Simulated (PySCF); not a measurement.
Gas-phase reaction: TaCl5 + 2 O3 + 3 F = TaOF3 + 5 ClO

Energies from PySCF (xtb for GFN2), thermal terms from the rigid-rotor harmonic-oscillator model, ideal gas at 1 bar. † marks an energy on the PBE0/def2-TZVP geometry and frequencies; other levels use their own. Open shells (unrestricted): F (multiplicity 2, electronic degeneracy 6), ClO (multiplicity 2, electronic degeneracy 4); the rest are closed-shell singlets. GFN2 has no spin-polarisation term. Spin-orbit splitting is ignored; it lowers the true energy and changes the entropy of F, ClO. Ta: scalar-relativistic def2 core potential, no spin-orbit coupling. TaOF3: computed as isolated molecules; such fragments, hydroxides, amides, oligomers or adducts are transient or little studied in the gas. The harmonic model lacks anharmonicity and excited electronic states, which grow with temperature; levels with a mode under 35 cm⁻¹ are left out. Strong static correlation: O3. Soft modes under 120 cm⁻¹ make the harmonic entropy rough for TaCl5.

ΔH° and ΔS° at 298 K: BLYP/def2-TZVP† -724 kJ, 98 J/K; GFN2-xTB -146 kJ, 93 J/K; PBE/def2-TZVP† -659 kJ, 98 J/K; PBE0/def2-QZVP† -675 kJ, 98 J/K; LDA/def2-TZVP† -692 kJ, 98 J/K.

Task: With the heat capacities included, give log10 K (1 bar) at 500, 800, 1600, 1800, 2500 K from BLYP/def2-TZVP†, GFN2-xTB, PBE/def2-TZVP†, PBE0/def2-QZVP†, LDA/def2-TZVP†.

Result: 
```csv
T (K),BLYP/def2-TZVP†,GFN2-xTB,PBE/def2-TZVP†,PBE0/def2-QZVP†,LDA/def2-TZVP†
500,80.6,20.0,73.9,75.6,77.3
800,52.1,14.1,47.8,48.9,50.0
1600,28.1,9.1,25.9,26.5,27.0
1800,25.4,8.5,23.5,24.0,24.4
2500,19.3,7.1,17.9,18.2,18.6
```
